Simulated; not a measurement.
# LiSnBr3 (model cell, started as cubic perovskite with Sn in the octahedra): a soft mode frozen in, part 3 of 3

Aim: this structure of LiSnBr3 (model cell, started as cubic perovskite with Sn in the octahedra) is to be tested for unstable modes, and one is followed downhill.

DFT PBEsol, scalar-relativistic, plane waves, PAW; PAW set soft_1.

So far. Step 5 (Energy along the mode, all amplitudes (two of the runs …): The lowest of the steps tried is the last one, at 0.6 Å, 23.9 meV/atom below the parent; the bottom of the well need not coincide with a step. Step 7 (The new phase in its own primitive cell): The largest force component left is 0.20 meV/Å and the pressure is -0.001 GPa, within the tolerances set. The cell now holds 38.90 Å³/atom. The relaxed cell has a = 8.230, c = 11.485 Å (conventional setting).

The structure was built from a prototype and need not be the compound's stable phase.

In doubt: the program warns that the response may not be converged on this k-mesh, which bears on the force constants and all frequencies.

### 8. Modes of the new phase, k-mesh 4×4×4, occupations fixed

A relaxed structure may still be a saddle point, so its zone-centre modes are computed. The response to a homogeneous field gives the Born charges and the dielectric tensor.

The input, input.yaml:

```yaml
crystal:
  lattice:
    - [-4.1152379331, 4.1152379331, 5.7424018852]
    - [4.1152379331, -4.1152379331, 5.7424018852]
    - [4.1152379331, 4.1152379331, -5.7424018852]
  atoms:
    - { symbol: Li, position: [0.6133902806, 0.6133902806, 0.0] }
    - { symbol: Li, position: [0.3866097194, 0.3866097194, 0.0] }
    - { symbol: Sn, position: [0.5, 0.0, 0.5] }
    - { symbol: Sn, position: [0.0, 0.5, 0.5] }
    - { symbol: Br, position: [0.7100024551, 0.2899975449, 0.0] }
    - { symbol: Br, position: [0.2899975449, 0.7100024551, 0.0] }
    - { symbol: Br, position: [0.75, 0.25, 0.5] }
    - { symbol: Br, position: [0.25, 0.75, 0.5] }
    - { symbol: Br, position: [0.2899975449, 0.2899975449, 0.5799950898] }
    - { symbol: Br, position: [0.7100024551, 0.7100024551, 0.4200049102] }
kpoints:
  mp_grid: { grid: [4, 4, 4] }
hamiltonian:
  xc: pbesol
  pseudopotentials: { kind: paw, paw: { folder: soft_1 }, xc_functional: pbe }
scf:
  occupations: { method: fixed }
output:
  eigenvalues: true
phonons:
  method: dfpt
  dielectric: true
  rigid_motions: translations
```

Run with:

```console
$ dft run input.yaml --threads 4 --pin off --max-ram 16384MiB --backend cpu --events-out ev --progress --plain --runs-dir out
```

Numbers of over 12 decimals in the logs are rounded to 6 here.

What it wrote:

```text
[...]
Crystal: 10 atoms, lattice volume = 388.995 Å³
Basis set: ecut = 420 eV, 7631 PW (Γ), exchange–correlation on 120×120×120 points (8 copies of the dense FFT grid, shifted against one another)
Bands: 48, of which v1, the nominal top of the filled ones, is band 38 counted from 1 (37 counted from 0)
Symmetry: 16 space group operations
k-points: 36 of 64 (irreducible under 1 space group operation, time reversal used)
[...]
SCF iter   1: F=—  HF=-28734.794988 eV  |F-HF|=—  |Δ(HF+E_count)|=         —  Δρ=2.29e-2  dr2=3.35e0  ethr=3.10e-3  ⟨swp⟩=4.9  Hψ=6581  notcnv=0  defer=217
[...]
SCF iter  12: F=-28733.630539 eV  HF=-28733.630539 eV  |F-HF|=7.28e-12  |Δ(HF+E_count)|=  1.78e-10  Δρ=5.16e-8  dr2=2.08e-11  ethr=1.00e-12  ⟨swp⟩=19.2  Hψ=12731  notcnv=0
SCF 1 converged in 12 iterations: F = -28733.630539 eV  dr2 = 2.08e-11
[...]
NSCF: frozen V_eff on 3 k-points
[...]
── the response to a field inside a basis, on 8×8×8 k-points: an SCF that follows is theirs, and a resumed run solves both again ──
Bands: 39, of which v1, the nominal top of the filled ones, is band 38 counted from 1 (37 counted from 0)
k-points: 56 of 512
[...]
Eigensolver: Dense (56 Hₖ)
SCF iter   1: F=—  HF=-28733.407031 eV  |F-HF|=—  |Δ(HF+E_count)|=         —  Δρ=2.34e-4  dr2=1.63e-4  ethr=1.00e-1
[...]
SCF iter   5: F=-28733.407106 eV  HF=-28733.407106 eV  |F-HF|=1.24e-8  |Δ(HF+E_count)|=   2.02e-7  Δρ=1.49e-6  dr2=3.24e-8  ethr=4.55e-10
SCF 1 converged in 5 iterations: F = -28733.407106 eV  dr2 = 3.24e-8
[...]
WARN: field response: ε∞ stands inside a basis, on 8×8×8 points; the force constants stand on the 4×4×4 k-mesh, whose period is 9.47 times the interband length at k = (0.0000, 0.0000, 0.0000), direct gap 1.078 eV, under 14: take them and everything formed from them as unconverged, and compare with a denser kpoints.mp_grid
SCF converged after 12 iterations
Free energy (F): -28733.630539 eV
[...]
Internal energy: -28733.630539 eV  (E = F + TS)
E sigma→0 (E₀):  -28733.630539 eV
Fermi energy:    2.136103 eV
[...]
--- Band table (eV; the first three rows and the last of 36) ---
  k-point 0: bands = [... 34 lower, 0.0297, 0.2482, 0.2482, 2.1361, 3.2140, 3.2140, 3.3072, 4.6945, ... 6 higher]
  k-point 1: bands = [... 34 lower, 0.0578, 0.1152, 0.2537, 1.9277, 3.4687, 3.5384, 4.4707, 5.0617, ... 6 higher]
  k-point 2: bands = [... 34 lower, 0.0649, 0.2586, 0.7399, 1.8938, 3.3228, 3.7691, 4.3185, 5.4306, ... 6 higher]
  k-point 35: bands = [... 34 lower, -0.1554, -0.0674, 0.7154, 1.0038, 3.7165, 3.7165, 4.0910, 5.4964, ... 6 higher]
--- Phonons (Γ-DFPT): 9 representative perturbations + reference, on 36 of 64 k-points (Σ response iterations 34) ---
  k mesh reduced under 1 symmetry operation, with k and −k counted as one. Each operation leaves every solved perturbation unchanged. A smaller set is not considered because the run solves the response to a homogeneous field
  ASR residual: 8.231e-5 → 0.000e0 eV/Å²; symmetrization residual: 2.634e-6 eV/Å²
  ASR residual per site (eV/Å²): 8.12e-6 8.12e-6 7.49e-5 7.49e-5 3.64e-5 3.64e-5 8.23e-5 8.23e-5 3.64e-5 3.64e-5
  Γ frequencies (cm⁻¹): -54.57 -54.57 -40.15 -9.91 0.00 0.00 0.00 11.97 11.97 14.34 14.34 20.61 43.73 56.50 56.50 60.75 60.75 68.10 68.10 104.60 108.16 108.16 123.87 127.10 137.05 166.33 174.32 174.32 175.04 334.47
  ε∞ (high-frequency dielectric tensor):
        5.068306     0.000000     0.000000
        0.000000     5.068306    -0.000000
        0.000000    -0.000000     6.868022
  softest optical mode at Γ: -54.57 cm⁻¹; the repairs (sum rule, projections) moved no ω² at Γ by more than (1.85 cm⁻¹)²
  Born effective charges Z* (e; rows j = field, columns β = displacement):
    site 0:
         1.15360    0.00000    0.00000
        -0.00000    1.15360    0.00000
        -0.00000   -0.00000    0.84591
    site 1:
         1.15360    0.00000    0.00000
        -0.00000    1.15360    0.00000
        -0.00000   -0.00000    0.84591
    site 2:
         5.81765    0.00000    0.00000
         0.00000    2.60748   -0.00000
         0.00000   -0.00000    5.87195
    site 3:
         2.60748    0.00000    0.00000
        -0.00000    5.81765   -0.00000
        -0.00000    0.00000    5.87195
    site 4:
        -2.46613   -1.54446    0.00000
        -1.54446   -2.46613   -0.00000
        -0.00000   -0.00000   -0.37609
    site 5:
        -2.46613   -1.54446    0.00000
        -1.54446   -2.46613    0.00000
         0.00000   -0.00000   -0.37609
    site 6:
        -0.43391    0.00000    0.00000
        -0.00000   -0.43391   -0.00000
        -0.00000    0.00000   -5.96568
    site 7:
        -0.43391    0.00000   -0.00000
        -0.00000   -0.43391   -0.00000
        -0.00000   -0.00000   -5.96568
    site 8:
        -2.46613    1.54446   -0.00000
         1.54446   -2.46613    0.00000
         0.00000   -0.00000   -0.37609
    site 9:
        -2.46613    1.54446   -0.00000
         1.54446   -2.46613    0.00000
        -0.00000   -0.00000   -0.37609
  Z* charge neutrality: 2.364e-2 e pre-enforcement
  solved inside a basis spanned on kpoints, on 8×8×8 k-points, its susceptibility summed on 10×10×10: ε∞ is read to err by 6.3e-2, Z* by 6.3e-2 e (field_mesh: kpoints solves on kpoints); Z* is corrected for what the basis lacks
  optical modes at Γ without the LO–TO term, one row a degenerate level:
      ω (cm⁻¹)  modes    IR ((D/Å)²/amu)
        -54.57      2             0.0000
        -40.15      1            34.0286
         -9.91      1             0.0000
         11.97      2             0.0000
         14.34      2             0.2561
         20.61      1             0.0000
         43.73      1             0.1462
[...]
optical modes at Γ + LO–TO along q̂ = [1.0000, 0.0000, 0.0000]:
      ω (cm⁻¹)  modes    IR ((D/Å)²/amu)
[...]
optical modes at Γ + LO–TO along q̂ = [0.0000, 1.0000, 0.0000]:
      ω (cm⁻¹)  modes    IR ((D/Å)²/amu)
[...]
optical modes at Γ + LO–TO along q̂ = [0.0000, 0.0000, 1.0000]:
      ω (cm⁻¹)  modes    IR ((D/Å)²/amu)
[...]
60.75      2             3.8528
         68.10      2            26.7491
        104.60      1             0.0000
        108.16      2             9.2285
        123.87      1             0.0000
        127.10      1             0.0000
        137.05      1             0.0000
        137.94      1            13.6146
        166.33      1             0.0000
        174.32      2            13.1827
        202.61      1            25.2565
        334.47      1             0.0000
```

Elapsed: 5.2 min, on 4 threads of Arm Neoverse V2, shared host; peak memory 3.1 GiB.

This step gave:

| Quantity | Value |
| --- | --- |
| sum-rule residual before enforcement | 8.23e-5 eV/Å² |
| miss of the charge sum rule | 0.02364 e |
| estimated error of the dielectric tensor | 0.06319 |
| estimated error of the Born charges | 0.06276 e |
| point group | 4/mmm |
| highest optical mode at the zone centre (no LO-TO term) | 334.5 cm⁻¹ |
| lowest optical zone-centre mode | -54.57 cm⁻¹ |
| mean high-frequency dielectric constant | 5.668 |
| largest Born charge (third of the trace) | 4.766 e |
| top of the zone-centre spectrum with the field | 334.5 cm⁻¹ |

Without the LO-TO term. Patterns of degenerate modes are one choice out of their space. Modes at Γ, with each element's share of the kinetic energy (negative means imaginary):

| mode | frequency (cm⁻¹) | symmetry | Li % | Sn % | Br % |
| --- | --- | --- | --- | --- | --- |
| 1 | -54.6 | Eg | 80 | 0 | 20 |
| 2 | -54.6 | Eg | 80 | 0 | 20 |
| 3 | -40.1 | A2u | 0 | 35 | 65 |
| 4 | -9.9 | B2g | 0 | 0 | 100 |
| 5 | 0.0 | acoustic | 2 | 32 | 66 |
| 6 | 0.0 | acoustic | 2 | 32 | 66 |
| 7 | 0.0 | acoustic | 2 | 32 | 66 |
| 8 | 12.0 | Eg | 16 | 0 | 84 |
| 9 | 12.0 | Eg | 16 | 0 | 84 |
| 10 | 14.3 | Eu | 5 | 3 | 92 |
| 11 | 14.3 | Eu | 5 | 3 | 92 |
| 12 | 20.6 | B1u | 0 | 0 | 100 |
| 13 | 43.7 | A2u | 3 | 33 | 65 |
| 14 | 56.5 | Eg | 4 | 0 | 96 |
| 15 | 56.5 | Eg | 4 | 0 | 96 |
| 16 | 60.8 | Eu | 4 | 58 | 38 |
| 17 | 60.8 | Eu | 4 | 58 | 38 |
| 18 | 68.1 | Eu | 17 | 69 | 14 |
| 19 | 68.1 | Eu | 17 | 69 | 14 |
| 20 | 104.6 | A1g | 0 | 0 | 100 |
| 21 | 108.2 | Eu | 4 | 10 | 86 |
| 22 | 108.2 | Eu | 4 | 10 | 86 |
| 23 | 123.9 | B2u | 0 | 100 | 0 |
| 24 | 127.1 | A2g | 0 | 0 | 100 |
| 25 | 137.1 | B1g | 0 | 0 | 100 |
| 26 | 166.3 | B1g | 0 | 0 | 100 |
| 27 | 174.3 | Eu | 67 | 28 | 5 |
| 28 | 174.3 | Eu | 67 | 28 | 5 |
| 29 | 175.0 | A2u | 96 | 0 | 4 |
| 30 | 334.5 | A1g | 100 | 0 | 0 |

Displacements in mode 2 (-54.6 cm⁻¹), the largest set to 1:
```
Li1 -1.00 -0.03  0.00
Li2  1.00  0.03  0.00
Sn3  0.00  0.00  0.00
Sn4  0.00  0.00  0.00
Br5  0.00  0.00 -0.04
Br6  0.00  0.00  0.04
Br7  0.14  0.00  0.00
Br8 -0.14  0.00  0.00
Br9  0.00  0.00 -0.04
Br10 0.00  0.00  0.04
```

Displacements in mode 18 (68.1 cm⁻¹), the largest set to 1:
```
Li1  1.00  0.03  0.00
Li2  1.00  0.03  0.00
Sn3  0.61 -0.01  0.00
Sn4 -0.31  0.02  0.00
Br5 -0.18 -0.01  0.00
Br6 -0.18 -0.01  0.00
Br7  0.05  0.00  0.00
Br8  0.05  0.00  0.00
Br9 -0.18  0.00  0.00
Br10-0.18  0.00  0.00
```

Optical modes at the zone centre, without and with the macroscopic field of the longitudinal modes; each column is sorted by frequency, so a row need not hold one and the same mode. Modes with and without the field, by row:

| rank among optical modes | no field (cm⁻¹) | q along (1, 0, 0) (cm⁻¹) | q along (0, 0, 1) (cm⁻¹) |
| --- | --- | --- | --- |
| 1 | -54.6 | -54.6 | -54.6 |
| 2 | -54.6 | -54.6 | -54.6 |
| 3 | -40.1 | -40.1 | -9.9 |
| 4 | -9.9 | -9.9 | 12 |
| 5 | 12 | 12 | 12 |
| 6 | 12 | 12 | 14.3 |
| 7 | 14.3 | 14.3 | 14.3 |
| 8 | 14.3 | 15.2 | 20.6 |
| 9 | 20.6 | 20.6 | 43.5 |
| 10 | 43.7 | 43.7 | 56.5 |
| 11 | 56.5 | 56.5 | 56.5 |
| 12 | 56.5 | 56.5 | 60.8 |
| 13 | 60.8 | 60.8 | 60.8 |
| 14 | 60.8 | 61.6 | 68.1 |
| 15 | 68.1 | 68.1 | 68.1 |
| 16 | 68.1 | 96.7 | 104.6 |
| 17 | 104.6 | 104.6 | 108.2 |
| 18 | 108.2 | 108.2 | 108.2 |
| 19 | 108.2 | 123.9 | 123.9 |
| 20 | 123.9 | 127.1 | 127.1 |
| 21 | 127.1 | 137.1 | 137.1 |
| 22 | 137.1 | 141.3 | 137.9 |
| 23 | 166.3 | 166.3 | 166.3 |
| 24 | 174.3 | 174.3 | 174.3 |
| 25 | 174.3 | 175 | 174.3 |
| 26 | 175 | 214.7 | 202.6 |
| 27 | 334.5 | 334.5 | 334.5 |

Born charge (rows field, columns displacement) (e), principal values of the symmetric part by kind of site:

| atom | atoms with these values | low | middle | high | mean |
| --- | --- | --- | --- | --- | --- |
| Li1 | 2 | 0.85 | 1.15 | 1.15 | 1.05 |
| Sn3 | 2 | 2.61 | 5.82 | 5.87 | 4.77 |
| Br5 | 4 | -4.01 | -0.92 | -0.38 | -1.77 |
| Br7 | 2 | -5.97 | -0.43 | -0.43 | -2.28 |

In full for Sn3:

```
5.82 0.00 0.00
0.00 2.61 0.00
0.00 0.00 5.87
```

High-frequency dielectric tensor:

```
5.07 0.00 0.00
0.00 5.07 0.00
0.00 0.00 6.87
```

Transverse modes; imaginary modes are left out. Infrared lines, with heights relative to the strongest:

| position (cm⁻¹) | relative intensity |
| --- | --- |
| 12 | 0.0 |
| 14 | 1.0 |
| 21 | 0.0 |
| 44 | 0.5 |
| 56 | 0.0 |
| 61 | 14 |
| 68 | 100 |
| 105 | 0.0 |
| 108 | 35 |
| 124 | 0.0 |
| 127 | 0.0 |
| 137 | 0.0 |
| 166 | 0.0 |
| 174 | 49 |
| 175 | 18 |
| 334 | 0.0 |

Before it was imposed, the acoustic sum rule was missed by 8.2e-5 eV/Å² and the charge sum rule by 0.024 e. Small misses are needed for a sound result but don't prove that mesh and cutoff are converged. The lowest optical mode is imaginary, 54.6i cm⁻¹, so the energy falls along it.

The log warns of the k mesh: “the force constants stand on the 4×4×4 k-mesh, whose period is 9.47 times the interband length at k = (0.0000, 0.0000, 0.0000), direct gap 1.078 eV, under 14: take them and everything formed from them as unconverged”.

### 9. What came out

```
unstable mode of the parent                                                      : q = (-0.5, -0.5, -0.5), 160i cm⁻¹
depth at the lowest point sampled                                                : 23.9 meV/atom
largest atomic shift at that point                                               : 0.6 Å
space group reached (within 0.01 Å)                                              : I4/mmm
energy gained over the parent (first relaxation, on the mesh of the frozen mode) : 143 meV/atom
volume per atom, phase reached                                                   : 38.9 Å³
gap on the k-mesh, phase reached                                                 : 1.08 eV
lowest optical zone-centre mode, phase reached                                   : -54.6 cm⁻¹
highest optical mode at the zone centre (no LO-TO term), phase reached           : 334 cm⁻¹
```

What this shows: Along this mode the structure falls into I4/mmm, 143 meV/atom below the parent. At the parent's cell the well is 23.87 meV/atom deep on the steps tried, with its lowest point at a shift of 0.6 Å. That is the last step tried, so the steps alone don't bracket the bottom of the well. Relaxing atoms and cell changes the gain by +119.41 meV/atom against the lowest step (energies at zero smearing). Most of the total comes from this relaxation. The new phase still has an imaginary mode at the zone centre of its cell, so it is a saddle point on the way to a lower structure. Of the 6 patterns followed to their end from this parent, this one ends 95.8 meV/atom above the lowest, Imma. Each path keeps the symmetry of its pattern, so a lower phase may lie along a pattern not tried. With the field response the log warns that the k mesh is coarse for the force constants too, so the frequencies may not be converged. In at least one run the field response is not settled by the k meshes in reach, so its dielectric tensor, Born charges and longitudinal modes are rough. Spin-orbit coupling is left out, which can matter for the heavy elements here. The PAW files were made for PBE and serve the other functionals too. The starting cell was built on a prototype and not taken from a measurement, so the phase need not exist.

[Logs are printed without paths, hosts, clocks, repeated set-up lines and the standing remarks that a program may print on its own settings, such as how far it seeks lower states.]

[Hosts, paths, dates, database ids (printed as entryN), source tags and the programs' standing remarks are cut or masked in the printed files.]
